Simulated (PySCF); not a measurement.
Ligand exchange on a metal centre used in film growth or etching (Zr N(CH3)2-Br). All species are isolated molecules in the gas phase. One relaxed conformer stands for each flexible species; it need not be the lowest.

The LUMO from two functionals at the same geometries (PBE-D3(BJ)/def2-SVP), both in PySCF: PBE-D3(BJ)/def2-TZVP and B3LYP-D3(BJ)/def2-TZVP. B3LYP has the VWN-RPA correlation part, as in Gaussian. 

```csv
species,PBE-D3(BJ)/def2-TZVP (eV),B3LYP-D3(BJ)/def2-TZVP (eV)
1 of 4 N(CH3)2 replaced by Br,-1.20,-0.58
2 of 4 N(CH3)2 replaced by Br ([Zr(N(CH3)2)2(Br)2]),-2.26,-1.66
3 of 4 N(CH3)2 replaced by Br ([Zr(N(CH3)2)(Br)3]),-3.07,-2.48
4 of 4 N(CH3)2 replaced by Br ([Zr(Br)4]),-3.63,-3.10
```

Over these rows, drawn at random from the members with no instability flagged (it was tested for open shells, ions and some series alone), PBE minus B3LYP-D3(BJ): mean -0.59 eV, from -0.63 eV to -0.53 eV.
